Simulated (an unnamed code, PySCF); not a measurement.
Gas-phase reaction R1 + 2.5 R2 → P1 + P2 + 2 P3, each structure at its B3LYP-D3(BJ)/def2-TZVP stationary point, reached from a drawn start (curvature not checked).
R1: Cl2MoO2 (SMILES [O]=[Mo](=[O])([Cl])[Cl]), charge 0, multiplicity 1.
P1, HMoO (SMILES [OH][Mo]) (charge 0, multiplicity 6):
```xyz
3

Mo    -0.34688     0.00000    -1.43155
O     -0.25627     0.00000     0.49658
H      0.60305     0.00000     0.93487
```
R2: H2 (SMILES [H][H]), charge 0, multiplicity 1.
P2: H2O (SMILES O), charge 0, multiplicity 1.
P3: HCl (SMILES Cl), charge 0, multiplicity 1.

| level | reaction energy (kcal/mol) | cost |
|---|---|---|
| HF/def2-QZVPP | -11.46 | - |
| SVWN5/def2-TZVPP | 155.42 | ×0.7 |
| BLYP-D3(BJ)/def2-TZVPP | 153.58 | ×0.9 |
| BLYP-D4/def2-TZVPP | 153.26 | ×0.9 |
| revPBE/def2-TZVPP | 137.32 | ×0.9 |
| revPBE-D4/def2-TZVPP | 143.85 | ×0.9 |
| B97M-V/def2-TZVPP | 126.14 | ×2 |
| B3LYP-D3(BJ)/def2-TZVPP | 125.75 | ×1 |
| B3LYP-D4/def2-TZVPP | 125.10 | ×1 |
| PBE0/def2-TZVPP | 106.52 | ×1 |
| PBE0-D3(BJ)/def2-TZVPP | 109.24 | ×1 |
| M06-2X/def2-TZVPP | 100.26 | - |
| CAM-B3LYP/def2-TZVPP | 109.67 | ×1 |
| wB97X-V/def2-TZVPP | 118.75 | ×2 |
| B2PLYP-D3(BJ)/def2-TZVPP | 138.57 | ×2 |
| MP2/def2-TZVPP | 151.53 | - |
| MP2/def2-QZVPP | 153.08 | - |
| SCS-MP2/def2-SVP | 147.12 | - |
| CCSD(T)/def2-SVP | 110.93 | ×1 |
| CCSD(T)/def2-QZVPP | 114.35 | ×60* |

P less R. No zero-point or thermal terms; singlets are restricted closed shells; open shells are unrestricted; no spin–orbit coupling. The spin states of the d-block species are the ones drawn and need not be the lowest.

Cores are frozen in the correlated methods.

Programs: unnamed code (Gaussian basis) for Hartree–Fock, density functionals and correlated methods; PySCF for M06-2X and the D3/D4 terms. No computed number here is a measurement. Elements past Kr take the def2 small-core potentials, without spin–orbit coupling.

Costs are rough ratios of core time to PBE/def2-TZVPP (about 10 s over the structures, on one shared machine); a dash marks a level with no comparable run of its own. A star marks coupled-cluster runs past 200 virtual orbitals, where the program's memory plan changes under this machine's limit, so their costs aren't comparable with smaller runs.

The unnamed code is a first-principles code.
